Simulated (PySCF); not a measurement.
Gas-phase reaction: TiF4 + 4 ClF = TiCl4 + 4 F2

Computed with PySCF and rigid-rotor harmonic-oscillator thermochemistry at 1 bar. † marks an energy on the PBE0/def2-TZVP geometry and frequencies. MP2 freezes the core. All species are closed-shell singlets. MP2 isn't extrapolated to the basis-set limit.

PBE0/def2-QZVP† gives ΔH°(298 K) = 1048 kJ.

What do ωB97M-V/def2-TZVP†, r2SCAN/def2-TZVP†, MP2/def2-TZVPP† give?

ωB97M-V/def2-TZVP†: 1050 kJ; r2SCAN/def2-TZVP†: 999 kJ; MP2/def2-TZVPP†: 1027 kJ. For scale, ΔH°(298 K) is 1048 kJ at this level, 1050 kJ at ωB97M-V/def2-TZVP†, and runs from 919 to 1213 kJ over the 19 levels computed.
